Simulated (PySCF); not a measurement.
Gas-phase reaction: 3 InF + 6 H = InF3 + 2 InH3

Computed with PySCF and rigid-rotor harmonic-oscillator thermochemistry at 1 bar. † marks an energy on the PBE0/def2-TZVP geometry and frequencies; other levels use their own. MP2 and CCSD(T) freeze the core. Open shells (unrestricted): H (multiplicity 2); the rest are closed-shell singlets. In: scalar-relativistic def2 core potential, no spin-orbit coupling. InH3: computed as isolated molecules; such fragments, hydroxides, amides, oligomers or adducts are transient or little studied in the gas. MP2 isn't extrapolated to the basis-set limit; its ΔH°(298 K) is -936.8 kJ in def2-SVP and -904.6 kJ in def2-TZVPP. CCSD(T) isn't extrapolated to the basis-set limit; its ΔH°(298 K) is -973.5 kJ in def2-SVP and -1005.0 kJ in def2-TZVPP. The harmonic model lacks anharmonicity and excited electronic states, which grow with temperature; levels with a mode under 35 cm⁻¹ are left out.

ΔH° and ΔS° at 298 K: BLYP/def2-TZVP† -886 kJ, -629 J/K; CCSD(T)/def2-SVP† -973 kJ, -629 J/K; HF/def2-TZVP† -722 kJ, -629 J/K; MP2/def2-TZVPP† -905 kJ, -629 J/K; PBE/def2-SVP -911 kJ, -625 J/K.

**Question.** With the heat capacities included, give log10 K (1 bar) at 500, 1000, 1200, 1400, 1600 K from BLYP/def2-TZVP†, CCSD(T)/def2-SVP†, HF/def2-TZVP†, MP2/def2-TZVPP†, PBE/def2-SVP.

**Answer.** 
```tsv
T (K)	BLYP/def2-TZVP†	CCSD(T)/def2-SVP†	HF/def2-TZVP†	MP2/def2-TZVPP†	PBE/def2-SVP
500	59.4	68.5	42.2	61.3	62.3
1000	12.2	16.8	3.6	13.2	13.8
1200	4.3	8.1	-2.9	5.1	5.7
1400	-1.4	1.9	-7.5	-0.7	-0.1
1600	-5.6	-2.8	-11.0	-5.0	-4.5
```
